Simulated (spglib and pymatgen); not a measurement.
Space group C2/c (No. 15); a = 10.892 Å, b = 10.617 Å, c = 7.496 Å, α = 90.00°, β = 130.06°, γ = 90.00°

```json
[
 {"atom": "Rb", "site": "4e", "symmetry": "2", "x": "0.0000", "y": "0.1995", "z": "0.7500"},
 {"atom": "Ho", "site": "4e", "symmetry": "2", "x": "0.0000", "y": "0.2239", "z": "0.2500"},
 {"atom": "W", "site": "8f", "symmetry": "1", "x": "0.1948", "y": "0.4947", "z": "0.2188"},
 {"atom": "O", "site": "8f", "symmetry": "1", "x": "0.3121", "y": "0.0676", "z": "0.0592"},
 {"atom": "O", "site": "8f", "symmetry": "1", "x": "0.2168", "y": "0.1568", "z": "0.6222"},
 {"atom": "O", "site": "8f", "symmetry": "1", "x": "0.0195", "y": "0.3896", "z": "0.4652"},
 {"atom": "O", "site": "8f", "symmetry": "1", "x": "0.1302", "y": "0.0853", "z": "0.1928"}
]
```

Problem. List the strongest reflections for Cu Kα radiation (λ = 1.54184 Å).

Solution. Simulated powder pattern, Cu Kα, λ = 1.54184 Å (kinematic, ideal powder, no thermal factors, no anomalous dispersion; the 30 strongest lines at most, above 1 %, up to 2θ = 90°):

| 2θ (°) | I/Imax (%) | hkl |
|---|---|---|
| 13.50 | 14 | (110) |
| 14.48 | 15 | (-1 1 1) |
| 16.70 | 18 | (020) |
| 27.20 | 96 | (220) |
| 27.38 | 27 | (130) |
| 27.99 | 25 | (-3 1 2) |
| 29.20 | 100 | (-2 2 2) |
| 31.18 | 42 | (002) |
| 33.09 | 19 | (-4 0 2) |
| 33.33 | 26 | (310) |
| 33.77 | 21 | (040) |
| 42.50 | 8.7 | (-5 1 2) |
| 46.62 | 23 | (042) |
| 47.19 | 16 | (132) |
| 48.01 | 11 | (-4 4 2) |
| 48.67 | 13 | (-4 0 4) |
| 49.24 | 18 | (-5 3 2) |
| 50.96 | 14 | (-3 5 2) |
| 51.90 | 10 | (222) |
| 54.38 | 17 | (350) |
| 55.42 | 21 | (-2 2 4) |
| 56.50 | 6.6 | (260) |
| 57.35 | 8.9 | (-5 3 4) |
| 57.63 | 8.1 | (-2 6 2) |
| 60.06 | 6.9 | (312) |
| 60.55 | 8.8 | (-4 4 4) |
| 61.48 | 11 | (530) |
| 62.02 | 8.7 | (-7 1 4) |
| 75.76 | 6.7 | (352) |
| 76.64 | 7.6 | (-5 7 2) |

The structure is the DFT-relaxed one (GGA, GGA+U or r2SCAN) of Materials Project entry mp-1209334. Worked out with spglib and pymatgen to 0.01 Å.
